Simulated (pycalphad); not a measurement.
## Effect of Cr content in Mn-Cr

Computed with pycalphad from the COST 507 light-alloy database (1999), at 1 atm. These are 1990s assessments: newer ones move some temperatures and phases. Amounts are mole fractions of atoms. Kinetics are ignored, which matters at the lower temperatures.

One of these alloys has its liquidus at 1254 °C, its solidus at 1253 °C, and holds α-Mn 1.00 at 477 °C. Which?
A) Mn-2.58Cr (at.%)
B) Mn-6.88Cr (at.%)
C) Mn-5.16Cr (at.%)
D) Mn-1.29Cr (at.%)
E) Mn-0.43Cr (at.%)
F) Mn-1.72Cr (at.%)

C, Mn-5.16Cr (at.%). The others: Mn-0.43Cr (at.%), liquidus 1246, solidus 1246; Mn-1.29Cr (at.%), liquidus 1247, solidus 1247; Mn-1.72Cr (at.%), liquidus 1248, solidus 1247; Mn-2.58Cr (at.%), liquidus 1249, solidus 1248; Mn-6.88Cr (at.%), liquidus 1259, solidus 1256
